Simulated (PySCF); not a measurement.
Gas-phase reaction: 3 ZrCl₂(OH)₂ + 3 Cl₂ → 3 ZrCl₃OH + 3 HCl + O₃

Method: PySCF energies plus ideal-gas RRHO corrections (1 bar). † marks an energy on the PBE0/def2-TZVP geometry and frequencies. MP2 freezes the core. All species are closed-shell singlets. B3LYP is the form with VWN-RPA correlation. Zr: scalar-relativistic def2 core potential, no spin-orbit coupling. ZrCl₂(OH)₂, ZrCl₃OH: computed as isolated molecules; such fragments, hydroxides, amides, oligomers or adducts are transient or little studied in the gas. MP2 isn't extrapolated to the basis-set limit; its ΔH°(298 K) is 140.2 kJ in def2-SVP and 203.3 kJ in def2-TZVPP. The harmonic model lacks anharmonicity and excited electronic states, which grow with temperature; levels with a mode under 35 cm⁻¹ are left out. Strong static correlation: O₃. Soft modes under 120 cm⁻¹ make the harmonic entropy rough for ZrCl₂(OH)₂, ZrCl₃OH.

ΔH° and ΔS° at 298 K: B3LYP/def2-TZVP† 260 kJ, 105 J/K; MP2/def2-SVP† 140 kJ, 105 J/K; MP2/def2-TZVPP† 203 kJ, 105 J/K.

Task: With the heat capacities included, give log10 K (1 bar) at 500, 800, 1000, 1600, 1800 K from B3LYP/def2-TZVP†, MP2/def2-SVP†, MP2/def2-TZVPP†.

Result: 
| T (K) | B3LYP/def2-TZVP† | MP2/def2-SVP† | MP2/def2-TZVPP† |
|---|---|---|---|
| 500 | -21.8 | -9.3 | -15.9 |
| 800 | -11.8 | -4.0 | -8.1 |
| 1000 | -8.6 | -2.3 | -5.6 |
| 1600 | -3.8 | 0.2 | -1.9 |
| 1800 | -2.9 | 0.6 | -1.2 |
